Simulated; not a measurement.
# Worked example: self-consistent single point of MgMo6Se8 (P1, 15 atoms in the cell) in the unnamed code

Method of the run: LDA (PW92), default PAW files made with PBE (plane waves; the unnamed code).

This input was run:

Input for a build of the unnamed code from before 0.2:
```yaml
crystal:
  lattice:
    - [6.808770, 0.000000, 0.000000]
    - [-0.595003, 6.835121, 0.000000]
    - [-0.504947, -0.177950, 6.858194]
  atoms:
    - { symbol: Mg, position: [0.881800, 0.082900, 0.003820] }
    - { symbol: Mo, position: [0.582660, 0.448220, 0.765520] }
    - { symbol: Mo, position: [0.410270, 0.552780, 0.233990] }
    - { symbol: Mo, position: [0.455760, 0.764220, 0.581260] }
    - { symbol: Mo, position: [0.542420, 0.235270, 0.421480] }
    - { symbol: Mo, position: [0.764060, 0.587890, 0.455200] }
    - { symbol: Mo, position: [0.235960, 0.413060, 0.545100] }
    - { symbol: Se, position: [0.795140, 0.773230, 0.783180] }
    - { symbol: Se, position: [0.211300, 0.218260, 0.214180] }
    - { symbol: Se, position: [0.870440, 0.263100, 0.633440] }
    - { symbol: Se, position: [0.131150, 0.732070, 0.367730] }
    - { symbol: Se, position: [0.629070, 0.879900, 0.262880] }
    - { symbol: Se, position: [0.374640, 0.117790, 0.733810] }
    - { symbol: Se, position: [0.273100, 0.618610, 0.864760] }
    - { symbol: Se, position: [0.726220, 0.387690, 0.134660] }
basis:
  ecutwfc: 420.0
kpoints:
  mp_grid: { grid: [3, 3, 3] }
hamiltonian:
  xc: lda
  pseudopotentials: { kind: paw }
scf:
  occupations: { method: fermi_dirac, width: 0.136 }
output:
  forces: true
  eigenvalues: true
  stress: true
```

Log, with long lists cut:

```
WARN dft: RAYON_NUM_THREADS=1 ignored (pool sized by the plan → 1); use --threads N
scf.n_bands auto-derived: 136 (N_el = 222.0; filled up to band 111; 134 by the electrons, moments and atoms)
Pseudopotentials: kind: paw
Pseudopotential: Mg, paw, valence charge 10
Pseudopotential: Mo, paw, valence charge 14
Pseudopotential: Se, paw, valence charge 16
Crystal: 15 atoms, lattice volume = 319.172 Å³
Basis set: ecut = 420 eV, 6251 PW (Γ)
Bands: 136, of which v1, the nominal top of the filled ones, is band 111 counted from 1 (110 counted from 0)
Symmetry: 1 space group operations
Space group: P1 (ITA 1), of the structure as read, at distance tolerance 6.8e-5 Å
k-points: 14 of 27 (time reversal used)
PAW frozen core: Mg, regenerated for the run's functional, and the local potential with it
PAW frozen core: Mo, regenerated for the run's functional, and the local potential with it
PAW frozen core: Se, regenerated for the run's functional, and the local potential with it
Initial density: superposition of atomic densities (neutral atoms: chi_scale 0, normalization atom), corrected by the library's trained network
Initial wavefunctions: pseudopotential atomic-orbital guess
Eigensolver: davidson
Functional: x = slater, c = lda
SCF iter   1: F=—  HF=-74034.017422 eV  |F-HF|=—  |Δ(HF+E_count)|=         —  Δρ=6.86e-3  dr2=5.38e-2  ethr=1.77e-3  ⟨swp⟩=5.9  Hψ=7223  notcnv=0  defer=18
all-band conjugate gradients solve this SCF's bands
preconditioner: auto → LDOS
SCF iter   2: F=—  HF=-74034.016776 eV  |F-HF|=—  |Δ(HF+E_count)|=   6.46e-4  Δρ=1.72e-3  dr2=1.04e-2  ethr=2.42e-5  ⟨swp⟩=2.0  Hψ=3758  notcnv=0  defer=19
SCF iter   3: F=—  HF=-74034.012722 eV  |F-HF|=—  |Δ(HF+E_count)|=   4.05e-3  Δρ=6.45e-4  dr2=3.74e-3  ethr=4.68e-6  ⟨swp⟩=2.0  Hψ=3443  notcnv=0  defer=19
SCF iter   4: F=—  HF=-74034.011891 eV  |F-HF|=—  |Δ(HF+E_count)|=   8.31e-4  Δρ=1.64e-4  dr2=8.98e-5  ethr=1.69e-6  ⟨swp⟩=2.0  Hψ=2470  notcnv=0  defer=19
SCF iter   5: F=—  HF=-74034.011704 eV  |F-HF|=—  |Δ(HF+E_count)|=   1.87e-4  Δρ=4.45e-5  dr2=9.43e-6  ethr=4.05e-8  ⟨swp⟩=2.0  Hψ=3443  notcnv=0  defer=19
SCF iter   6: F=—  HF=-74034.011702 eV  |F-HF|=—  |Δ(HF+E_count)|=   2.14e-6  Δρ=1.33e-5  dr2=6.43e-7  ethr=4.25e-9  ⟨swp⟩=2.0  Hψ=3443  notcnv=0  defer=19
SCF iter   7: F=-74034.011702 eV  HF=-74034.011702 eV  |F-HF|=3.16e-8  |Δ(HF+E_count)|=   5.03e-8  Δρ=3.45e-6  dr2=4.33e-8  ethr=4.50e-11  ⟨swp⟩=10.1  Hψ=7000  notcnv=0
SCF 1 converged in 7 iterations: F = -74034.011702 eV  dr2 = 4.33e-8
SCF converged after 7 iterations
Free energy (F): -74034.011702 eV
Harris-Foulkes:  -74034.011702 eV  (|F-HF|=3.16e-8)
Internal energy: -74033.566780 eV  (E = F + TS)
E sigma→0 (E₀):  -74033.789241 eV
Entropy (-TS):   -0.444922 eV (-29.661 meV/atom)
Fermi energy:    11.103175 eV
--- Per-component energies (eV) ---
  E_band       = -4145.969912
  E_kinetic    = 3682.295995
  E_local      = -29941.406575  (includes V_loc(G=0)·N_el)
  E_nonlocal   = -3723.215781
  E_hartree    = 13623.359504
  E_xc         = -1952.240732
  E_vxc        = -2197.809690  (∫ρ·V_xc dr)
  E_paw        = -33428.062445  (= ΣΔE_a)
  E_vpaw       = 787.457738  (= ΣTr[D̂ρ^β])
  E_aug_tail   = -0.004636  (compensation charges beyond the density's cutoff)
  E_ewald      = -22315.018384
  E_core_change = 20.726275  (= ΣΔE_core)
  E_smearing   = -0.444922  (= −TS)
  E_closure    = 0.000000  (closes the sum)
  Σ components = -74034.011702   (vs F -74034.011702, Δ=0.00e0)
--- Forces (eV/Å), atoms counted from 1 ---
  atom   1  Mg    -0.06317896     0.03886784     0.00176139
  atom   2  Mo    -0.08660466     0.18988658    -0.41726118
  atom   3  Mo     0.11295424    -0.18698656     0.36161462
  atom   4  Mo     0.23330034    -0.32641638    -0.02505615
  atom   5  Mo    -0.16043581     0.39300169     0.08726519
  atom   6  Mo    -0.28197494    -0.05735510     0.03879262
  atom   7  Mo     0.24920711     0.00992783    -0.08219545
  atom   8  Se    -0.30363393    -0.32138181    -0.42971054
  atom   9  Se     0.23913056     0.34664888     0.47512470
  atom  10  Se    -0.26405943     0.42684290    -0.20439913
  atom  11  Se     0.27516506    -0.46775129     0.26712066
  atom  12  Se    -0.17837566    -0.31607290     0.41896499
  atom  13  Se     0.17944708     0.32212018    -0.47861129
  atom  14  Se     0.43830823    -0.26024371    -0.29429914
  atom  15  Se    -0.38923579     0.20888321     0.28087265
  max |Σ_I F_I| component: 2.86e-5 eV/Å
--- Stress (GPa, compression-positive) ---
       -7.203037       0.273436      -0.115371
        0.273436      -7.568814       0.018912
       -0.115371       0.018912      -8.012467
  P = ⅓ Tr σ = -7.5948 GPa (-75.948 kbar)
  The stress holds the Pulay correction. Without it, at fixed plane waves, as pw.x and ABINIT print it: P = -7.6170 GPa
--- Band table (eV; the first three rows and the last of 14) ---
  k-point 0: bands = ["-64.8585", "-49.5293", "-49.4197", "-49.4024", "-49.3958", "-49.3473", "-49.3268", "-36.8468", "-36.8431", "-36.8236", "-36.8007", "-36.7979", "-36.7561", "-36.7532", "-36.7372", "-36.7346", "-36.7271", "-36.7122", "-36.7091", [...]
  k-point 1: bands = ["-64.8585", "-49.5288", "-49.4205", "-49.4028", "-49.3958", "-49.3467", "-49.3267", "-36.8468", "-36.8431", "-36.8236", "-36.8007", "-36.7979", "-36.7561", "-36.7532", "-36.7372", "-36.7346", "-36.7271", "-36.7122", "-36.7091", [...]
  k-point 2: bands = ["-64.8585", "-49.5287", "-49.4198", "-49.4024", "-49.3979", "-49.3462", "-49.3264", "-36.8468", "-36.8431", "-36.8236", "-36.8007", "-36.7979", "-36.7561", "-36.7532", "-36.7372", "-36.7346", "-36.7271", "-36.7122", "-36.7091", [...]
  k-point 13: bands = ["-64.8585", "-49.5277", "-49.4209", "-49.4036", "-49.3980", "-49.3456", "-49.3256", "-36.8468", "-36.8431", "-36.8236", "-36.8007", "-36.7979", "-36.7561", "-36.7532", "-36.7372", "-36.7346", "-36.7271", "-36.7122", [...]
```

The run converged in 7 iterations.

The starting cell comes from a database of computed structures (which also holds hypothetical and non-ambient phases and stackings), without a prior relaxation at this level. Spin polarisation is off. With a pressure of about -8 GPa the cell is away from its equilibrium volume at this level. The unnamed code's pressure includes its estimate of the finite-basis (Pulay) stress.

Cost on one core of a shared machine: roughly 50 s.
